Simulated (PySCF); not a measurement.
Gas-phase reaction: 3 SnH2 + 2 F2 → 2 SnH3F + SnF2

Energies from PySCF (xtb for GFN2), thermal terms from the rigid-rotor harmonic-oscillator model, ideal gas at 1 bar. † marks an energy on the PBE0/def2-TZVP geometry and frequencies; other levels use their own. MP2 freezes the core. All species are closed-shell singlets. B3LYP is the form with VWN-RPA correlation. Sn: scalar-relativistic def2 core potential, no spin-orbit coupling. SnH2, SnH3F: computed as isolated molecules; such fragments, hydroxides, amides, oligomers or adducts are transient or little studied in the gas. MP2 isn't extrapolated to the basis-set limit; its ΔH°(298 K) is -1572.6 kJ in def2-SVP and -1618.1 kJ in def2-TZVPP. The harmonic model lacks anharmonicity and excited electronic states, which grow with temperature; levels with a mode under 35 cm⁻¹ are left out.

```csv
level,"ΔE electronic, kJ","ΔH°(298 K), kJ","ΔS°(298 K), J/K","ΔG°(800 K), kJ"
B3LYP/def2-TZVP†,-1532,-1508,-281,-1286
GFN2-xTB,-1106,-1083,-265,-874
MP2/def2-TZVPP†,-1641,-1618,-281,-1395
PBE0/def2-QZVP†,-1579,-1556,-281,-1333
PBE0/def2-TZVP,-1558,-1535,-281,-1312
```
ΔH° is lowest at MP2/def2-TZVPP† and highest at GFN2-xTB. No reference value is set beside these.
